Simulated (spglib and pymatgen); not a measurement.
ErCuGe structure problem

A powder of ErCuGe is hexagonal.

Simulated powder pattern, Mo Kα, λ = 0.71073 Å (kinematic, ideal powder, no thermal factors, no anomalous dispersion; the 18 strongest lines at most, above 1 %, up to 2θ = 45°):

```csv
2θ (°),I/Imax (%)
11.18,19
16.07,100
19.43,54
20.64,5.1
22.48,3.6
23.13,7.9
25.32,29
25.76,7.6
30.39,21
32.12,28
32.47,3.8
33.99,10.0
36.86,5.9
38.12,4.6
39.45,6.0
41.52,7.2
42.00,3.8
42.86,10
```

### Question
Assign Miller indices and find the cell.

### Answer
Centring P, a = b = 4.2112 Å, c = 7.0899 Å, α = β = 90.00°, γ = 120.00°. Lines: 11.18° (1 0 -1 0), 16.07° (1 0 -1 2), 19.43° (1 1 -2 0), 20.64° (1 0 -1 3), 22.48° (2 0 -2 0), 23.13° (0004), 25.32° (2 0 -2 2), 25.76° (1 0 -1 4), 30.39° (1 1 -2 4), 32.12° (2 1 -3 2), 32.47° (2 0 -2 4), 33.99° (3 0 -3 0), 36.86° (1 0 -1 6), 38.12° (2 1 -3 4), 39.45° (2 2 -4 0), 41.52° (3 0 -3 4), 42.00° (2 0 -2 6), 42.86° (3 1 -4 2). The structure behind the pattern has space group P6₃mc (No. 186); the lines alone need not fix it.

Structure: Materials Project mp-9390, relaxed with DFT. Worked out with spglib and pymatgen to 0.01 Å.
